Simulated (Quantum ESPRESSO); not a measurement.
# An isovalent swap in MgF2: field gradients

Host, cell and atoms relaxed with PBE and no dispersion term (field gradients by PBE PAW (JTH datasets; density from pw.x of a modified build of Quantum ESPRESSO, gradients reconstructed from it by a script), 22.5 Ha, k-mesh 5×5×7 through Γ):

```json
[
 {"site": "Mg (atoms 1, 2)", "site symmetry": "mmm", "Vzz (10²¹ V/m²)": "0.72", "η_Q": "0.61", "∣C_Q∣ (MHz)": "3.47 (²⁵Mg)"},
 {"site": "F (atoms 3, 4, 5, 6)", "site symmetry": "m2m", "Vzz (10²¹ V/m²)": "-5.19", "η_Q": "0.35", "∣C_Q∣ (MHz)": "–"}
]
```

Its cell: a = 4.727 Å, b = 4.727 Å, c = 3.115 Å, α = 90.00°, β = 90.00°, γ = 90.00°.

Changed cell (atom 3 is the new one; 25 Ha, k-mesh 5×5×7 through Γ):

```yaml
crystal:
  lattice:
    - [5.03433, 0.35720, 0.00000]
    - [0.35720, 5.03433, 0.00000]
    - [0.00000, 0.00000, 3.27642]
  atoms:
    - { symbol: Mg, position: [0.46407, 0.46407, 0.50000] }
    - { symbol: Mg, position: [0.02686, 0.02686, 0.00000] }
    - { symbol: Cl, position: [0.70111, 0.70111, 0.00000] }
    - { symbol: F, position: [0.29829, 0.29829, 0.00000] }
    - { symbol: F, position: [0.81277, 0.19689, 0.50000] }
    - { symbol: F, position: [0.19689, 0.81277, 0.50000] }
```
The cell was made here from a computed Materials Project entry: one of 4 F replaced by Cl, cell and atoms relaxed (PBE without dispersion, pw.x of Quantum ESPRESSO, symmetry kept). The parent is MgF2 in P4₂/mnm. The swapped cell is a model, not a known phase. Stability against distortions was not tested.

Quadrupole moments taken as inputs (sizes, barn, from the tables of PySCF and pymatgen): ²⁵Mg 0.199, ³⁵Cl 0.0817.

Convention: |Vzz| is the largest principal value, η_Q = (Vxx − Vyy)/Vzz, |C_Q| = |eQVzz/h|. Cores are frozen. Against all-electron runs on small test molecules, this scheme's |Vzz| missed by −3 to −9 % on Cl, −6 to +4 % (−29 % in KF) on F. Mg had no test against all-electron runs.

**Question.** What do the sites of the changed cell show?

**Answer.** 
| site | distance to atom 3 (Å) | Vzz (10²¹ V/m²) | η_Q | ∣C_Q∣ (MHz) |
|---|---|---|---|---|
| Mg1 (atom 1) | 2.44 | 0.41 | 0.53 | 1.98 |
| Mg2 (atom 2) | 2.48 | -1.12 | 0.44 | 5.39 |
| Cl (atom 3) | – | 8.39 | 0.34 | 16.6 |
| F1 (atom 4) | 3.07 | -6.19 | 0.14 | – |
| F2 (atoms 5, 6) | 3.01 | -6.19 | 0.13 | – |
The swap repeats in every cell, so this is an ordered compound and not a dilute impurity.
